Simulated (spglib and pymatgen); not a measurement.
# Ce2ZrSe5 in Pnma

Space group Pnma (No. 62); a = 12.036 Å, b = 8.461 Å, c = 7.720 Å, α = 90.00°, β = 90.00°, γ = 90.00°

```tsv
atom	site	symmetry	x	y	z
Ce	8d	1	0.3255	0.0015	0.0486
Zr	4c	.m.	0.0091	0.2500	0.0780
Se	4c	.m.	0.1900	0.2500	0.8490
Se	4c	.m.	0.2895	0.2500	0.3299
Se	4c	.m.	0.0044	0.2500	0.4481
Se	8d	1	0.0798	0.5383	0.1754
```

Question: Expand the sites to the full conventional cell.

Answer: 32 atoms, in fractional coordinates:

```json
[
 {"atom": "Ce", "x": "0.1745", "y": "0.5015", "z": "0.5486"},
 {"atom": "Ce", "x": "0.1745", "y": "0.9985", "z": "0.5486"},
 {"atom": "Ce", "x": "0.3255", "y": "0.0015", "z": "0.0486"},
 {"atom": "Ce", "x": "0.3255", "y": "0.4985", "z": "0.0486"},
 {"atom": "Ce", "x": "0.6745", "y": "0.5015", "z": "0.9514"},
 {"atom": "Ce", "x": "0.6745", "y": "0.9985", "z": "0.9514"},
 {"atom": "Ce", "x": "0.8255", "y": "0.0015", "z": "0.4514"},
 {"atom": "Ce", "x": "0.8255", "y": "0.4985", "z": "0.4514"},
 {"atom": "Zr", "x": "0.0091", "y": "0.2500", "z": "0.0780"},
 {"atom": "Zr", "x": "0.4909", "y": "0.7500", "z": "0.5780"},
 {"atom": "Zr", "x": "0.5091", "y": "0.2500", "z": "0.4220"},
 {"atom": "Zr", "x": "0.9909", "y": "0.7500", "z": "0.9220"},
 {"atom": "Se", "x": "0.1900", "y": "0.2500", "z": "0.8490"},
 {"atom": "Se", "x": "0.3100", "y": "0.7500", "z": "0.3490"},
 {"atom": "Se", "x": "0.6900", "y": "0.2500", "z": "0.6510"},
 {"atom": "Se", "x": "0.8100", "y": "0.7500", "z": "0.1510"},
 {"atom": "Se", "x": "0.2105", "y": "0.7500", "z": "0.8299"},
 {"atom": "Se", "x": "0.2895", "y": "0.2500", "z": "0.3299"},
 {"atom": "Se", "x": "0.7105", "y": "0.7500", "z": "0.6701"},
 {"atom": "Se", "x": "0.7895", "y": "0.2500", "z": "0.1701"},
 {"atom": "Se", "x": "0.0044", "y": "0.2500", "z": "0.4481"},
 {"atom": "Se", "x": "0.4956", "y": "0.7500", "z": "0.9481"},
 {"atom": "Se", "x": "0.5044", "y": "0.2500", "z": "0.0519"},
 {"atom": "Se", "x": "0.9956", "y": "0.7500", "z": "0.5519"},
 {"atom": "Se", "x": "0.0798", "y": "0.5383", "z": "0.1754"},
 {"atom": "Se", "x": "0.0798", "y": "0.9617", "z": "0.1754"},
 {"atom": "Se", "x": "0.4202", "y": "0.0383", "z": "0.6754"},
 {"atom": "Se", "x": "0.4202", "y": "0.4617", "z": "0.6754"},
 {"atom": "Se", "x": "0.5798", "y": "0.5383", "z": "0.3246"},
 {"atom": "Se", "x": "0.5798", "y": "0.9617", "z": "0.3246"},
 {"atom": "Se", "x": "0.9202", "y": "0.0383", "z": "0.8246"},
 {"atom": "Se", "x": "0.9202", "y": "0.4617", "z": "0.8246"}
]
```

Coordinates from mp-1194651 of the Materials Project (computed, not measured). Worked out with spglib and pymatgen to 0.01 Å.
